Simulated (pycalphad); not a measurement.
Source of the numbers: pycalphad with the COST 507 light-alloy database (1999); pressure 1 atm. The data set is of 1999 and partly superseded. Kinetics are ignored, which matters at the lower temperatures.

Molar enthalpy of Al-7.95Ta (at.%) in equilibrium (SER reference):

```csv
T (K),H (kJ/mol),phases
1850,52.60,liquid
1800,51.00,liquid
1750,48.07,liquid + AL3M_D022
1650,40.79,liquid + AL3M_D022
1550,36.00,liquid + AL3M_D022
1450,32.07,liquid + AL3M_D022
1350,28.51,liquid + AL3M_D022
1250,25.15,liquid + AL3M_D022
1150,21.89,liquid + AL3M_D022
1050,18.69,liquid + AL3M_D022
950,15.50,liquid + AL3M_D022
900,6.58,fcc + AL3M_D022
850,4.97,fcc + AL3M_D022
750,1.90,fcc + AL3M_D022
650,-1.02,fcc + AL3M_D022
550,-3.82,fcc + AL3M_D022
```

Cooling from 1800 K to 900 K, across the freezing range, releases 44.4 kJ/mol, or 1130 J/g. The slope is 32 J/(mol K) in the liquid and 32 J/(mol K) just below the solidus, where it includes any heat of precipitation. Liquidus 1767 K, solidus 934 K. Changes were sought between steps of 50 K, so a narrower field can be missed.

Database names, with the compositions (at.%) that they take in these runs: AL3M_D022: Al 75 Ta 25.
